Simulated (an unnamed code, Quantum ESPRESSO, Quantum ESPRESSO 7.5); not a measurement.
**2H-NbOSe, 1 layer in an electric field**

How does 2H-NbOSe, 1 layer respond to a gate-like field without added charge?

Calculated with Quantum ESPRESSO 7.5; plane-wave DFT, PBE, GBRV ultrasoft pseudopotentials (geometry and cross-check by the unnamed code with PAW datasets; geometry under PBE).

### Step 1. Starting point

The cell holds 3 atoms: 1 Se, 1 Nb and 1 O. Its edges and angles: a = 3.210 Å, b = 3.210 Å, c = 20.059 Å, α = 90.0°, β = 90.0°, γ = 120.0°. It derives from NbOSe. Vacuum lies along c.

This sheet is a model structure: its symmetry is held, and its stability is not tested here.

This run has no spin polarisation although its electron count is odd. A spin-polarised state was not tried and may lie lower.

### Step 2. Geometry from the unnamed code

The geometry comes first, from a plane-wave PAW code, so that the later runs on this slab share one structure.

Input file input.yaml:

```yaml
crystal:
  lattice:
    - [3.210232, 0.0, 0.0]
    - [-1.605116, 2.780142464, 0.0]
    - [0.0, 0.0, 20.0592870726]
  atoms:
    - { symbol: Se, position: [0.3333333333, 0.6666666667, 0.4237438733] }
    - { symbol: Nb, position: [0.0, 0.0, 0.5213475889] }
    - { symbol: O, position: [0.3333333333, 0.6666666667, 0.5762561267] }
kpoints:
  mp_grid: { grid: [12, 12, 1] }
hamiltonian:
  xc: pbe
scf:
  occupations: { method: fermi_dirac, width: 0.05 }
  convergence: { dr2_threshold: 1.0e-08 }
efield:
  axis: 3
  dipole_correction: true
  ramp_position: 0.97
  ramp_width: 0.04
relax:
  f_tol: 0.01
  cell: { fix: [c, alpha, beta] }
output:
  write_potential: true
  write_density: true
  volumetric_format: npy
```

Started as:

```bash
$ dft run input.yaml --threads 4 --pin off --max-ram 8192MiB --backend cpu --events-out ev --progress --plain --runs-dir out
```

Numbers of over 12 decimals in the logs are rounded to 6 here.

Output:

```text
Warning: relax.cell: scf.convergence.dr2_threshold = 1e-8 eV is looser than the 3e-10 eV advised for a relaxation that steers and ends on the stress (1e-10 eV for each atom of the cell: 3). What an SCF threshold leaves in a stress goes as its square root, and in the free energy as the threshold itself, and one threshold admits the most on a small cell: [figures from the program's tests cut] Set scf.convergence.dr2_threshold to 3e-10 eV or tighter. The threshold is an SCF's pass mark: one that does not reach it within its budget of iterations ends unconverged, or closes short of it on a stop that the run arms, and scf.convergence.dr2_threshold's page says what that costs each kind of run
Engine: dft, aarch64-unknown-linux-gnu
Pseudopotentials: kind: paw
Pseudopotential: Se, paw, valence charge 16, recommended cutoff 420 eV (normal), Se.paw
Pseudopotential: Nb, paw, valence charge 13, recommended cutoff 420 eV (normal), Nb.paw
Pseudopotential: O, paw, valence charge 6, recommended cutoff 420 eV (normal), O.paw
Functional definition: PBE
  parameter kappa = 0.804
  parameter beta = 0.066725
  exchange = pbe_x(kappa = kappa, mu = beta*pi^2/3)
  correlation = pbe_c(beta = beta)
Crystal: 3 atoms, lattice volume = 179.027 Å³
Basis set: ecut = 420 eV, 3571 PW (Γ), exchange–correlation on 48×48×270 points (8 copies of the dense FFT grid, shifted against one another)
Bands: 22, of which v1, the nominal top of the filled ones, is band 18 counted from 1 (17 counted from 0)
Symmetry: 6 space group operations
Space group: P3m1 (ITA 156), of the structure as read, at distance tolerance 5.6e-5 Å
k-points: 19 of 144 (time reversal used)
Non-local potential: Se, projectors of the file, l = 0: 2, l = 1: 2, l = 2: 3, l = 3: 1
Non-local potential: Nb, projectors of the file, l = 0: 3, l = 1: 2, l = 2: 2, l = 3: 1
Non-local potential: O, projectors of the file, l = 0: 2, l = 1: 2, l = 2: 1
PAW form: soft (Blöchl's): semilocal exchange-correlation on the pseudo side does not see the compensation charge
PAW one-centre angular grid: Se, 590 points (default); XC on 64 Gauss nodes
PAW one-centre angular grid: Nb, 590 points (default); XC on 64 Gauss nodes
PAW one-centre angular grid: O, 110 points (default); XC on 64 Gauss nodes
Initial density: superposition of atomic densities (neutral atoms: chi_scale 0, normalization atom), corrected by the library's trained network
Initial wavefunctions: pseudopotential atomic-orbital guess
Functional: x = pbe(κ = 0.804, μ = 0.219515), c = pbe(β = 0.066725)
SCF iter   1: F=—  HF=-10590.602737 eV  |F-HF|=—  |Δ(HF+E_count)|=         —  Δρ=7.43e-3  dr2=6.73e-1  ethr=1.77e-3  p=-0.086 e·Å  D=-8.70e-2 V/Å  ΔV_dip=1.75 eV  dr2_dipole=1.53e-1  V_vac-E_F(+/−)=6.04/4.29 eV  ⟨swp⟩=8.8  Hψ=2284  notcnv=0
efield: sawtooth ramp at fractional position 0.9700 (set: `efield.ramp_position`, or a place that a band, a saddle search or an elastic batch's reference lends), width 0.0400; the density the first Hamiltonian is built on has a dipole p = -0.086 e·Å; the dipole correction subtracts the counter field D = -8.70e-2 V/Å, which shifts the + side's vacuum level by +1.75 eV against the − side's; the planar-averaged density in the ramp window peaks in size at 1.3e-5 e/Å³
preconditioner: auto → LDOS  [metal: Δε(μ)=0.042 eV  Ē_g=8.860 eV  σ=0.050 eV  W_gap=0.20  n_scr=12 (ndim 8)  ℏωp=11.4 eV  f_vac=0.690  D(μ)=5.45/eV (n_scr^D=44)  β→1.0]
SCF iter   2: F=—  HF=-10590.563437 eV  |F-HF|=—  |Δ(HF+E_count)|=   3.93e-2  Δρ=4.69e-3  dr2=9.15e-2  ethr=1.77e-3  p=-0.056 e·Å  D=-5.62e-2 V/Å  ΔV_dip=1.13 eV  dr2_dipole=4.63e-3  V_vac-E_F(+/−)=6.33/5.21 eV  ⟨swp⟩=2.0  Hψ=651  notcnv=0
SCF iter   3: F=—  HF=-10590.553591 eV  |F-HF|=—  |Δ(HF+E_count)|=   9.85e-3  Δρ=2.89e-3  dr2=8.17e-2  ethr=2.61e-4  p=-0.065 e·Å  D=-6.58e-2 V/Å  ΔV_dip=1.32 eV  dr2_dipole=1.95e-2  V_vac-E_F(+/−)=6.27/4.95 eV  ⟨swp⟩=2.1  Hψ=629  notcnv=0
SCF iter   4: F=—  HF=-10590.547197 eV  |F-HF|=—  |Δ(HF+E_count)|=   6.39e-3  Δρ=1.03e-3  dr2=3.52e-3  ethr=2.33e-4  p=-0.052 e·Å  D=-5.25e-2 V/Å  ΔV_dip=1.05 eV  dr2_dipole=1.45e-4  V_vac-E_F(+/−)=6.22/5.17 eV  ⟨swp⟩=2.0  Hψ=545  notcnv=0
SCF iter   5: F=—  HF=-10590.547717 eV  |F-HF|=—  |Δ(HF+E_count)|=   5.20e-4  Δρ=5.38e-4  dr2=8.87e-4  ethr=1.00e-5  p=-0.050 e·Å  D=-5.07e-2 V/Å  ΔV_dip=1.02 eV  dr2_dipole=9.76e-7  V_vac-E_F(+/−)=6.15/5.13 eV  ⟨swp⟩=2.0  Hψ=532  notcnv=0
SCF iter   6: F=—  HF=-10590.547735 eV  |F-HF|=—  |Δ(HF+E_count)|=   1.83e-5  Δρ=2.46e-4  dr2=2.36e-4  ethr=2.54e-6  p=-0.050 e·Å  D=-5.02e-2 V/Å  ΔV_dip=1.01 eV  dr2_dipole=1.37e-7  V_vac-E_F(+/−)=6.13/5.13 eV  ⟨swp⟩=1.2  Hψ=452  notcnv=0
SCF iter   7: F=—  HF=-10590.547735 eV  |F-HF|=—  |Δ(HF+E_count)|=   1.06e-8  Δρ=8.22e-5  dr2=1.51e-5  ethr=6.73e-7  p=-0.049 e·Å  D=-5.00e-2 V/Å  ΔV_dip=1.00 eV  dr2_dipole=2.96e-7  V_vac-E_F(+/−)=6.13/5.12 eV  ⟨swp⟩=1.9  Hψ=483  notcnv=0
SCF iter   8: F=—  HF=-10590.547734 eV  |F-HF|=—  |Δ(HF+E_count)|=   8.09e-7  Δρ=3.28e-5  dr2=1.27e-6  ethr=4.31e-8  p=-0.049 e·Å  D=-4.98e-2 V/Å  ΔV_dip=1.00 eV  dr2_dipole=3.57e-8  V_vac-E_F(+/−)=6.12/5.12 eV  ⟨swp⟩=2.1  Hψ=563  notcnv=0
SCF iter   9: F=—  HF=-10590.547697 eV  |F-HF|=—  |Δ(HF+E_count)|=   3.68e-5  Δρ=1.23e-5  dr2=1.80e-7  ethr=3.64e-9  p=-0.049 e·Å  D=-4.98e-2 V/Å  ΔV_dip=1.00 eV  dr2_dipole=5.72e-9  V_vac-E_F(+/−)=6.12/5.12 eV  ⟨swp⟩=2.4  Hψ=650  notcnv=0
SCF iter  10: F=—  HF=-10590.547699 eV  |F-HF|=—  |Δ(HF+E_count)|=   1.38e-6  Δρ=4.02e-6  dr2=2.90e-8  ethr=5.14e-10  p=-0.049 e·Å  D=-4.98e-2 V/Å  ΔV_dip=1.00 eV  dr2_dipole=1.15e-9  V_vac-E_F(+/−)=6.12/5.12 eV  ⟨swp⟩=2.1  Hψ=737  notcnv=0
SCF iter  11: F=-10590.547699 eV  HF=-10590.547699 eV  |F-HF|=8.23e-8  |Δ(HF+E_count)|=   1.61e-7  Δρ=1.65e-6  dr2=6.88e-9  ethr=2.86e-11  p=-0.049 e·Å  D=-4.98e-2 V/Å  ΔV_dip=1.00 eV  dr2_dipole=7.08e-10  V_vac-E_F(+/−)=6.12/5.12 eV  ⟨swp⟩=10.1  Hψ=2801  notcnv=0
SCF 1 converged in 11 iterations: F = -10590.547699 eV  dr2 = 6.88e-9
  greatest PAW one-centre occupation: 1.000 electrons in one spin orbital (limit 2), on the Se atom at site 0 (counted from 0), in its partial waves of l = 2
relax step   1: F+E_penalty+E_count = -10590.54769908 eV  Δ(F+E_penalty+E_count) = +0.000e0 eV  max|allowed force component| = 1.800e0 eV/Å  Δτ_max = 0.0000 Å  P = -2.417 GPa  Ω = 179.027 Å³  fix = [c, alpha, beta]  reactions: c -4.800 GPa  (11 SCF iters, accepted)
Crystal: 3 atoms, lattice volume = 179.818 Å³
Initial density: handed on by an earlier stage of this run
Initial wavefunctions: those handed on with the density
[...]
SCF iter   7: F=—  HF=-10590.763573 eV  |F-HF|=—  |Δ(HF+E_count)|=   5.04e-6  Δρ=1.24e-5  dr2=4.67e-7  ethr=6.17e-9  p=-0.017 e·Å  D=-1.67e-2 V/Å  ΔV_dip=0.34 eV  dr2_dipole=7.20e-8  V_vac-E_F(+/−)=5.59/5.25 eV  ⟨swp⟩=2.0  Hψ=538  notcnv=0
SCF iter   8: F=—  HF=-10590.763574 eV  |F-HF|=—  |Δ(HF+E_count)|=   8.93e-7  Δρ=6.24e-6  dr2=1.00e-7  ethr=1.33e-9  p=-0.017 e·Å  D=-1.68e-2 V/Å  ΔV_dip=0.34 eV  dr2_dipole=1.03e-8  V_vac-E_F(+/−)=5.59/5.25 eV  ⟨swp⟩=2.0  Hψ=532  notcnv=0
SCF iter   9: F=—  HF=-10590.763574 eV  |F-HF|=—  |Δ(HF+E_count)|=   3.89e-7  Δρ=2.46e-6  dr2=2.36e-8  ethr=2.86e-10  p=-0.017 e·Å  D=-1.68e-2 V/Å  ΔV_dip=0.34 eV  dr2_dipole=2.21e-9  V_vac-E_F(+/−)=5.59/5.25 eV  ⟨swp⟩=2.1  Hψ=558  notcnv=0
SCF iter  10: F=-10590.763574 eV  HF=-10590.763574 eV  |F-HF|=2.13e-8  |Δ(HF+E_count)|=   7.19e-8  Δρ=1.04e-6  dr2=2.85e-9  ethr=2.86e-11  p=-0.017 e·Å  D=-1.68e-2 V/Å  ΔV_dip=0.34 eV  dr2_dipole=6.34e-11  V_vac-E_F(+/−)=5.59/5.25 eV  ⟨swp⟩=9.1  Hψ=2716  notcnv=0
SCF 3 converged in 10 iterations: F = -10590.763574 eV  dr2 = 2.85e-9
relax step   3: F+E_penalty+E_count = -10590.76357416 eV  Δ(F+E_penalty+E_count) = -9.226e-2 eV  max|allowed force component| = 2.534e-1 eV/Å  Δτ_max = 0.0822 Å  P = -0.405 GPa  Ω = 180.785 Å³  energy of the carried Pulay correction = -7.706e-4 eV  fix = [c, alpha, beta]  reactions: c -0.607 GPa  (10 SCF iters, accepted)
[...]
relax step   4: F+E_penalty+E_count = -10590.76700388 eV  Δ(F+E_penalty+E_count) = -3.430e-3 eV  max|allowed force component| = 4.301e-2 eV/Å  Δτ_max = 0.0112 Å  P = -0.059 GPa  Ω = 180.418 Å³  energy of the carried Pulay correction = -6.105e-4 eV  fix = [c, alpha, beta]  reactions: c -0.100 GPa  (9 SCF iters, accepted)
[...]
relax step   5: F+E_penalty+E_count = -10590.76708985 eV  Δ(F+E_penalty+E_count) = -8.597e-5 eV  max|allowed force component| = 5.587e-3 eV/Å  Δτ_max = 0.0026 Å  P = -0.003 GPa  Ω = 180.425 Å³  energy of the carried Pulay correction = -6.133e-4 eV  fix = [c, alpha, beta]  reactions: c -0.007 GPa  (7 SCF iters, accepted)
Initial wavefunctions: pseudopotential atomic-orbital guess (no wavefunctions were taken with the density)
iter 1 solved again at ethr=3.49e-7 eV; its pass at ethr=3.10e-3 eV (dr2=1.22e-4 eV) is discarded
SCF iter   1: F=—  HF=-10590.766251 eV  |F-HF|=—  |Δ(HF+E_count)|=         —  Δρ=9.75e-5  dr2=5.00e-7  ethr=3.49e-7  p=-0.013 e·Å  D=-1.30e-2 V/Å  ΔV_dip=0.26 eV  dr2_dipole=2.24e-9  V_vac-E_F(+/−)=5.53/5.27 eV  ⟨swp⟩=4.0  Hψ=3642  notcnv=0
efield: sawtooth ramp at fractional position 0.9700 (set: `efield.ramp_position`, or a place that a band, a saddle search or an elastic batch's reference lends), width 0.0400; the density the first Hamiltonian is built on has a dipole p = -0.013 e·Å; the dipole correction subtracts the counter field D = -1.30e-2 V/Å, which shifts the + side's vacuum level by +0.26 eV against the − side's; the planar-averaged density in the ramp window peaks in size at 1.3e-6 e/Å³
preconditioner: auto → LDOS  [metal: Δε(μ)=0.015 eV  Ē_g=9.335 eV  σ=0.050 eV  W_gap=0.08  n_scr=12 (ndim 8)  ℏωp=11.4 eV  f_vac=0.701  D(μ)=5.11/eV (n_scr^D=20)  β→1.0]
SCF iter   2: F=—  HF=-10590.767725 eV  |F-HF|=—  |Δ(HF+E_count)|=   1.47e-3  Δρ=6.56e-6  dr2=4.75e-8  ethr=1.43e-9  p=-0.013 e·Å  D=-1.30e-2 V/Å  ΔV_dip=0.26 eV  dr2_dipole=5.83e-10  V_vac-E_F(+/−)=5.53/5.27 eV  ⟨swp⟩=3.3  Hψ=843  notcnv=0
SCF iter   3: F=-10590.767725 eV  HF=-10590.767724 eV  |F-HF|=7.25e-7  |Δ(HF+E_count)|=   6.90e-7  Δρ=1.36e-6  dr2=5.41e-9  ethr=2.86e-11  p=-0.013 e·Å  D=-1.31e-2 V/Å  ΔV_dip=0.26 eV  dr2_dipole=2.71e-10  V_vac-E_F(+/−)=5.53/5.27 eV  ⟨swp⟩=12.8  Hψ=3326  notcnv=0
SCF 6 converged in 3 iterations: F = -10590.767725 eV  dr2 = 5.41e-9
relax step   6: F+E_penalty+E_count = -10590.76772484 eV  Δ(F+E_penalty+E_count) = -6.350e-4 eV  max|allowed force component| = 5.568e-3 eV/Å  Δτ_max = 0.0000 Å  P = +0.003 GPa  Ω = 180.425 Å³  fix = [c, alpha, beta]  reactions: c +0.001 GPa  stress off target by 3.63e-3 GPa on what of the cell is left free  SCF on the basis re-selected at this cell (its energy is not comparable with the rows above)  (3 SCF iters)
basis re-selected at this cell: Δ(F+E_penalty+E_count) = -6.350e-4 eV, ΔP = +0.006 GPa vs the last step (what re-selecting the basis moved, of the pressure what is left beyond the Pulay correction that the steps carried, after the strain that the cell walked since its last selection, with what the two solves' SCF thresholds leave and, on support functions, any second-order correction that the steps lacked; it is no m [...]
WARN: The output density's exchange-correlation potential varies sharply where the density is thin. Do not read a vacuum level from v_tot or v_xc, or from such a field of the output density. On a cell that repeats whose density bears no net charge and no dipole along the vacuum's axis use v_es (v_loc + v_h of the components); under efield.dipole_correction with no amplitude use v_es + v_field, which holds any externa [...]
SCF converged after 3 iterations
Free energy (F): -10590.767725 eV
Harris-Foulkes:  -10590.767724 eV  (|F-HF|=7.25e-7)
Internal energy: -10590.729142 eV  (E = F + TS)
E sigma→0 (E₀):  -10590.748433 eV
Entropy (-TS):   -0.038583 eV (-12.861 meV/atom)
Fermi energy:    -0.679812 eV
Dipole field:    D = -0.013029 V/Å  (p = -0.012991 e·Å, saw-weighted, corrected)
Work function:   Φ+ = 5.5287 eV   Φ− = 5.2673 eV
Levels:          The Fermi level and band energies are counted from a zero that moves with the ramp; work functions are not
--- Per-component energies (eV) ---
  E_band       = -905.597728
  E_kinetic    = 686.711342
  E_local      = -29030.413569  (includes V_loc(G=0)·N_el)
  E_nonlocal   = -429.499764
  E_hartree    = 14097.769637
  E_xc         = -353.486032
  E_vxc        = -405.178647  (∫ρ·V_xc dr)
  E_paw        = -5141.673235  (= ΣΔE_a)
  E_vpaw       = 77.264046  (= ΣTr[D̂ρ^β])
  E_aug_tail   = 0.001849  (compensation charges beyond the density's cutoff)
  E_efield     = 0.000085  (sawtooth field / dipole correction)
  E_vefield    = -0.019284  (∫n·V_field dr)
  E_ewald      = 9579.860545
  E_smearing   = -0.038583  (= −TS)
  E_closure    = 0.000000  (closes the sum)
  Σ components = -10590.767725   (vs F -10590.767725, Δ=0.00e0)
--- Forces (eV/Å), atoms counted from 1 ---
  atom   1  Se    -0.00000000    -0.00000000     0.00159998
  atom   2  Nb    -0.00000000    -0.00000000    -0.00555941
  atom   3  O     -0.00000000    -0.00000000     0.00398635
  max |Σ_I F_I| component: 2.69e-5 eV/Å
--- Stress (GPa, compression-positive) ---
        0.003629       0.000000       0.000000
        0.000000       0.003629       0.000000
        0.000000       0.000000       0.000794
  P = ⅓ Tr σ = 0.0027 GPa (0.027 kbar)
--- Band table (eV; the first three rows and the last of 19) ---
  k-point 0: bands = [... 14 lower, -3.3720, -1.3357, -1.3357, 0.5673, 2.4781, 2.4781, 2.7891, 2.7891]
  k-point 1: bands = [... 14 lower, -3.3014, -1.6421, -1.4296, 0.4621, 2.1952, 2.5148, 2.6128, 2.8318]
  k-point 2: bands = [... 14 lower, -3.2047, -2.3749, -1.6252, 0.0328, 1.7938, 2.3895, 2.6905, 3.1532]
  k-point 18: bands = [... 14 lower, -4.8390, -4.2308, -2.5944, -0.8178, 1.1305, 2.6522, 3.4527, 3.5353]
--- Relaxed structure (5 steps of the walk, 5 accepted, 1 SCFs on fresh bases) ---
  F+E_penalty+E_count = -10590.76772484 eV   max|allowed force component| = 5.568e-3 eV/Å   (the final SCF, on the basis selected at the relaxed cell)
  cell:  # Å, volume = 180.4247 Å³
    - [3.222738, 0.0, 0.0]
    - [-1.611369, 2.790973, 0.0]
    - [0.0, 0.0, 20.0592870726]
  atoms:
    - { symbol: Se, position: [0.333333, 0.666667, 0.430026] }
    - { symbol: Nb, position: [0, -3.700743415524895e-17, 0.521032] }
    - { symbol: O, position: [0.333333, 0.666667, 0.570290] }
```

Elapsed: 12 s, on 4 threads of Arm Neoverse V2, shared host; peak memory 0.49 GiB.

Step by step:

```
step  energy less that of the first step (eV)  largest force component (eV/Å)  pressure (GPa)  volume (Å³)
   1                                   0.0000                          1.8003           -2.42       179.03
   2                                  -0.1236                          1.8186            1.62       179.82
   3                                  -0.2159                          0.2534           -0.40       180.78
   4                                  -0.2193                          0.0430           -0.06       180.42
   5                                  -0.2194                          0.0056            0.00       180.42
  6*                                  -0.2200                          0.0056            0.00       180.42
```

Relaxation steps marked * repeat the geometry before them on a plane-wave basis chosen anew for their cell, so energy and pressure can jump there.

Forces are held to the 6 operations that the run works with; a distortion that breaks them can't arise in this run.

```
cell as run  before  after  change
      a (Å)   3.210  3.223  +0.4 %
      b (Å)   3.210  3.223  +0.4 %
```

The atoms that moved most (Å, along periodic axes as changes of fractional coordinates times the final cell, across vacuum about the mean position):

```
atom     dx     dy      dz  length
 Se1  0.000  0.000   0.126   0.126
  O3  0.000  0.000  -0.120   0.120
 Nb2  0.000  0.000  -0.006   0.006
```

Final coordinates:

```
Se Nb O
1.0
     3.22274    0.00000    0.00000
    -1.61137    2.79097    0.00000
     0.00000    0.00000   20.05929
Se Nb O
1 1 1
Cartesian
  0.0000 1.8606 8.6260
  0.0000 0.0000 10.4515
  0.0000 1.8606 11.4396
```

Numbers from this step:

- free energy: -10590.7677 eV
- energy at zero smearing: -10590.7484 eV
- smearing term TS: 0.03858 eV
- Fermi energy: -0.6798 eV
- symmetry operations: 6
- work function of the upper face: 5.529 eV
- work function of the lower face: 5.267 eV
- dipole along the normal: -0.01299 e·Å

[end of part 1 of 6]

[Logs are printed without paths, hosts, clocks, repeated set-up lines and the standing remarks that a program may print on its own settings, such as how far it seeks lower states.]

[Hosts, paths, dates, database ids (printed as entryN), source tags and the programs' standing remarks are cut or masked in the printed files.]

[Maps of the electrostatic potential energy from the unnamed code leave out the sawtooth potential of an applied field or a dipole correction, so their vacuum need not be flat; planar profiles and work functions include it.]
